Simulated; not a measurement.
The structure below was handed to an optimiser as a first guess. Al(Me)3(NH3), start shape: seesaw, trans C/N.

```xyz
17

Al    -0.2685    -0.4752    -0.0207
C     -1.2728     1.2643    -0.0207
H     -0.8790     2.0417    -0.6836
H     -1.3004     1.7139     0.9769
H     -2.3198     1.1324    -0.3102
C      1.7397    -0.4752    -0.0207
H      2.1613     0.5336     0.0470
H      2.2119    -0.9398    -0.8937
H      2.1336    -1.0154     0.8463
C     -0.2685    -0.4752    -2.0285
H     -0.7024     0.4471    -2.4287
H     -0.8777    -1.2872    -2.4389
H      0.7126    -0.5706    -2.5046
N     -0.2685    -0.4752     2.1069
H     -0.9856    -1.0981     2.4646
H     -0.4495     0.4620     2.4520
H      0.6335    -0.7829     2.4568
```
Charge 0, spin multiplicity 1.

Method: PBE/def2-TZVP, restricted.

After 27 energy evaluations the energy has fallen by 2.41 eV and the intended bonds are there, in a shape that is four-coordinate with largest angles of 117° and 117°. The end point (C3v): minimum.

Final geometry:
```xyz
17

Al     0.0732     0.1646    -0.2067
C     -1.0144     1.7749     0.2403
H     -0.8508     2.5752    -0.5012
H     -0.7604     2.2129     1.2208
H     -2.1005     1.5796     0.2417
C      2.0367     0.2724     0.1230
H      2.5249     0.9118    -0.6318
H      2.5421    -0.7069     0.0641
H      2.2899     0.7120     1.1030
C     -0.5306    -0.9412    -1.7521
H     -0.3132    -0.4313    -2.7059
H     -1.6172    -1.1337    -1.7514
H     -0.0257    -1.9208    -1.8096
N     -0.4889    -1.0998     1.3809
H     -1.4974    -1.2764     1.3768
H     -0.2515    -0.6871     2.2874
H     -0.0163    -2.0060     1.3208
```

Bonds are judged by distance (1.2 times the sum of covalent radii, 1.32 for bridging hydrogen, 1.5 where pieces are held stiffly; atoms across a flat four-ring of two O, N, S or halogen bridges, and doubly bridged s-block atoms, are not joined).
